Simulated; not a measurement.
We look at the energy of one form of TaAgO3 over another. The value is E(A) − E(B), in meV per atom.

A: TaAgO3 (cubic perovskite, Pm-3m), 5 atoms in the cell; this is a cell whose start was taken from, or built on, an entry of a structure database, and that this text hasn't matched to a measured one, k-point mesh 8×8×8 on the run's own vectors.
```xyz
5
Lattice="3.9933 0.0000 0.0000 0.0000 3.9933 0.0000 0.0000 0.0000 3.9933" Properties=species:S:1:pos:R:3 pbc="T T T"
Ta     0.0000     0.0000     0.0000
Ag     1.9966     1.9966     1.9966
O      0.0000     0.0000     1.9966
O      1.9966     0.0000     0.0000
O      0.0000     1.9966     0.0000
```

B: TaAgO3 (R3c), 10 atoms in the cell; this is a cell whose start was taken from, or built on, an entry of a structure database, and that this text hasn't matched to a measured one, k-point mesh 8×8×8 on the run's own vectors.
```
CELL_PARAMETERS angstrom
     -2.78406     4.82213     0.00000
     -5.56812     0.00000     0.00000
     -2.78406     1.60738     4.64200
ATOMIC_POSITIONS crystal
  Ta 0.99646 0.99646 0.01061
  Ta 0.49646 0.49646 0.51061
  O  0.25301 0.69451 0.24319
  O  0.69451 0.80929 0.24319
  O  0.80929 0.25301 0.24319
  O  0.30929 0.19451 0.74319
  O  0.75301 0.30929 0.74319
  O  0.19451 0.75301 0.74319
  Ag 0.24892 0.24892 0.25323
  Ag 0.74892 0.74892 0.75323
```

All numbers come from an electronic-structure code, plane waves with PAW, the program's default PAW set, cutoff 420 eV, 500 eV for r2SCAN. The structures are at rest with PBE; other levels are single points on them, but for the rows marked own geometry. Neutral cells; Fermi-Dirac smearing of at most 0.05 eV in the solids, energies taken to zero width. The lattices are those relaxed with PBE, so at other levels the solids can be strained, which adds to the spread. A dispersion term (D3(BJ), or D4 for r2SCAN) was computed beside these levels and is taken off wherever the name lacks it. The PAW files were made for PBE and serve at the other functionals too. Space groups of crystals are read within 0.01 Å. No zero-point or thermal terms. Cells are local rest points, mostly with their start's symmetry. Spin-orbit coupling is left out.

Levels: LDA, PBEsol, r2SCAN, r2SCAN+D4, r2SCAN (own geometry).

### Question
Which lies lower at each level?

### Answer
TaAgO3 (R3c) (B): LDA (39), PBEsol (27), r2SCAN (17), r2SCAN+D4 (18), r2SCAN (own geometry) (17) (values in meV/atom; within 2 meV/atom of zero counts as too close to call). The levels shown span 22 meV/atom, from r2SCAN (17) to LDA (39).
